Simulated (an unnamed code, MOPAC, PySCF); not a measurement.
Quantity: isomer energy relative to the lowest isomer of its set, in kcal/mol, for 18 gas-phase cases. Each level is set beside frozen-core CCSD(T)/cc-pVTZ (unnamed code) at the same geometry; that level has limits of its own, so these are differences and not errors against nature. The cases were drawn at random from main-group species without core potentials whose T1 diagnostic is under 0.02 (0.04 for open shells) and whose DFT solution showed no instability where it was tested. HF, MP2 and DFT values come from PySCF or the unnamed code, semi-empirical ones (differences of heats of formation) from MOPAC.

| case | reference level | PBE-D3(BJ)/def2-TZVP |
|---|---|---|
| `C1NCN1` against `[H]/N=C(/C)N` | 36.8 | 37.7 |
| `S=CCSS` against `S=C(S)CS` | 4.02 | 3.27 |
| `O=C[SiH2][SiH3]` (O–C–Si–Si torsion 94°) against `C=[SiH]O[SiH3]` (C–Si–O–Si torsion 1°) | 40.3 | 34.8 |
| `OC1[SiH2][SiH2]1` (H–O–C–Si torsion 63°) against `C=[SiH]O[SiH3]` (C–Si–O–Si torsion 1°) | 60.6 | 52.5 |
| `C[SiH2][SiH2]C` (C–Si–Si–C torsion 180°) against `C[SiH2]C[SiH3]` (C–Si–C–Si torsion 59°) | 1.00 | -1.37 |
| `[SiH3][Si]([SiH3])([SiH3])Cl` against `[SiH3][SiH]([SiH3])[SiH2]Cl` (Si–Si–Si–Cl torsion 171°) | 1.56 | 1.10 |
| `F[SiH]([SiH3])[SiH3]` against `F[SiH2][SiH2][SiH3]` (F–Si–Si–Si torsion 53°) | 2.35 | 1.78 |
| `O[SiH2][SiH2]O` against `O[SiH2]O[SiH3]` (H–O–Si–O torsion -72°, O–Si–O–Si torsion -69°) | 34.0 | 29.5 |
| `[H]/N=C\CO` (N–C–C–O torsion -4°, C–C–O–H torsion -74°) against `CC(N)=O` | 30.6 | 34.8 |
| `C=C(S)SS` against `S=C(S)CS` | 5.07 | 2.56 |
| `O=C([SiH3])[SiH3]` against `C=[SiH]O[SiH3]` (C–Si–O–Si torsion 1°) | 46.6 | 42.2 |
| `N[SiH2]N=[SiH2]` against `N/[SiH]=N/[SiH3]` | 8.75 | 9.40 |
| `[H]/N=[SiH]/[SiH2]N` against `N/[SiH]=N/[SiH3]` | 27.9 | 24.7 |
| `C=C=[OH+]` against `C[C+]=O` | 42.9 | 38.8 |
| `C/N=C/N` against `[H]/N=C(/C)N` | 9.08 | 7.79 |
| `S/C=C/SS` against `S=C(S)CS` | 5.67 | 3.01 |
| `CNC=O` (C–N–C–O torsion 0°) against `CC(N)=O` | 10.3 | 9.62 |
| `CO[SiH]=[SiH2]` (C–O–Si–Si torsion 142°) against `C=[SiH]O[SiH3]` (C–Si–O–Si torsion 1°) | 40.1 | 33.5 |

```json
[
 {"level": "B3LYP-D3(BJ)/def2-TZVP", "cases": "5", "mean signed difference": "+0.57", "mean absolute difference": "1.27", "largest": "+3.39"},
 {"level": "PBE-D3(BJ)/def2-TZVP", "cases": "18", "mean signed difference": "-2.33", "mean absolute difference": "2.96", "largest": "-8.07"},
 {"level": "TPSSh-D3(BJ)/def2-TZVP", "cases": "7", "mean signed difference": "-1.46", "mean absolute difference": "1.65", "largest": "-3.34"},
 {"level": "frozen-core MP2/cc-pVTZ", "cases": "18", "mean signed difference": "+2.00", "mean absolute difference": "2.00", "largest": "+4.93"},
 {"level": "B3LYP/3-21G", "cases": "14", "mean signed difference": "+1.62", "mean absolute difference": "5.83", "largest": "+15.4"},
 {"level": "B3LYP/6-311+G**", "cases": "14", "mean signed difference": "-0.94", "mean absolute difference": "2.81", "largest": "-6.93"},
 {"level": "B3LYP/6-31G*", "cases": "14", "mean signed difference": "-2.24", "mean absolute difference": "3.81", "largest": "-9.92"},
 {"level": "B3LYP/LANL2DZ", "cases": "9", "mean signed difference": "+0.10", "mean absolute difference": "9.65", "largest": "+18.7"},
 {"level": "BP86/6-31G*", "cases": "14", "mean signed difference": "-3.82", "mean absolute difference": "5.80", "largest": "-14.7"},
 {"level": "M06-2X/6-31G*", "cases": "14", "mean signed difference": "-1.26", "mean absolute difference": "2.91", "largest": "-5.57"},
 {"level": "PBE/6-31G*", "cases": "14", "mean signed difference": "-4.17", "mean absolute difference": "6.30", "largest": "-16.1"},
 {"level": "SVWN5/6-31G*", "cases": "14", "mean signed difference": "-3.68", "mean absolute difference": "6.56", "largest": "-16.7"},
 {"level": "frozen-core MP2/6-31G*", "cases": "14", "mean signed difference": "+1.69", "mean absolute difference": "3.41", "largest": "+9.41"},
 {"level": "HF/3-21G", "cases": "14", "mean signed difference": "+5.01", "mean absolute difference": "6.03", "largest": "+14.0"},
 {"level": "HF/6-31G*", "cases": "14", "mean signed difference": "0.00", "mean absolute difference": "3.01", "largest": "-8.46"},
 {"level": "HF/STO-3G", "cases": "14", "mean signed difference": "-18.2", "mean absolute difference": "19.1", "largest": "-65.6"},
 {"level": "HF/cc-pVTZ", "cases": "18", "mean signed difference": "+1.97", "mean absolute difference": "3.08", "largest": "+9.89"},
 {"level": "AM1", "cases": "14", "mean signed difference": "-5.67", "mean absolute difference": "9.52", "largest": "-24.1"},
 {"level": "PM3", "cases": "14", "mean signed difference": "-9.60", "mean absolute difference": "9.92", "largest": "-26.5"},
 {"level": "PM6", "cases": "14", "mean signed difference": "-3.17", "mean absolute difference": "6.49", "largest": "-14.9"},
 {"level": "PM7", "cases": "14", "mean signed difference": "+2.20", "mean absolute difference": "8.06", "largest": "+40.8"}
]
```

PBE-D3(BJ)/def2-TZVP lies farthest off for `OC1[SiH2][SiH2]1` (H–O–C–Si torsion 63°) against `C=[SiH]O[SiH3]` (C–Si–O–Si torsion 1°) (-8.07 kcal/mol); `CO[SiH]=[SiH2]` (C–O–Si–Si torsion 142°) against `C=[SiH]O[SiH3]` (C–Si–O–Si torsion 1°) (-6.52 kcal/mol); `O=C[SiH2][SiH3]` (O–C–Si–Si torsion 94°) against `C=[SiH]O[SiH3]` (C–Si–O–Si torsion 1°) (-5.49 kcal/mol). It lies closest for `[SiH3][Si]([SiH3])([SiH3])Cl` against `[SiH3][SiH]([SiH3])[SiH2]Cl` (Si–Si–Si–Cl torsion 171°) (-0.46 kcal/mol); `F[SiH]([SiH3])[SiH3]` against `F[SiH2][SiH2][SiH3]` (F–Si–Si–Si torsion 53°) (-0.57 kcal/mol); `N[SiH2]N=[SiH2]` against `N/[SiH]=N/[SiH3]` (+0.65 kcal/mol).
